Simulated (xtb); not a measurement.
p-xylylene (C8H8), SMILES c1cc(ccc1=C)=C. All values are semi-empirical tight-binding results from xtb (GFN2-xTB unless named), good for trends rather than for accurate numbers. The structure is a stationary point at GFN2-xTB.

Optimised geometry:

```xyz
16

C      0.0000     0.0000    -2.7808
C      0.0000     0.0000    -1.4347
C      0.0000     1.2291    -0.6702
C      0.0000     1.2291     0.6702
C      0.0000     0.0000     1.4347
C      0.0000     0.0000     2.7808
C      0.0000    -1.2291     0.6702
C      0.0000    -1.2291    -0.6702
H      0.0000     0.9168    -3.3449
H      0.0000    -0.9168    -3.3449
H      0.0000     2.1574    -1.2243
H      0.0000     2.1574     1.2243
H      0.0000    -0.9168     3.3449
H      0.0000     0.9168     3.3449
H      0.0000    -2.1574     1.2243
H      0.0000    -2.1574    -1.2243
```
Charge 0, spin multiplicity 1.

### Question
Estimate the properties. (Estimate from the structure and the level; the computed values follow.)

### Answer

```json
{
 "point_group_as_xtb_finds_it": "D2h",
 "orbital_gap": "2.17 eV",
 "dipole_moment": "0.00 D",
 "zero_point_energy": "80.5 kcal/mol",
 "G − E(el) at 298.15 K (modified RRHO)": "61.9 kcal/mol",
 "static polarisability (D4 model)": "90.4 bohr³",
 "solvation energy, GFN2-xTB/ALPB(water)": "-0.9 kcal/mol",
 "solvation energy, GFN2-xTB/ALPB(acetone)": "-6.7 kcal/mol"
}
```

Computed IR lines (harmonic; lines under 4 % of the strongest left out, lines within 3 cm⁻¹ merged):
ν (cm⁻¹): 448 (w), 835 (m), 856 (w), 3062 (m), 3076 (vs), 3106 (w), 3134 (s) (against the strongest line: vs over 80 %, s over 45 %, m over 15 %, w over 4 %, vw less)

Computed atomic charges and the Wiberg bond orders between heavy atoms:
charges (e) C1 -0.09, C2 0.02, C3 -0.03, C4 -0.03, C5 0.02, C6 -0.09, C7 -0.03, C8 -0.03, H9 0.04, H10 0.04, H11 0.03, H12 0.03, H13 0.04, H14 0.04, H15 0.03, H16 0.03. Bond orders C1–C2 1.71, C2–C3 1.12, C3–C4 1.76, C4–C5 1.12, C5–C6 1.71, C5–C7 1.12, C2–C8 1.12, C7–C8 1.76.
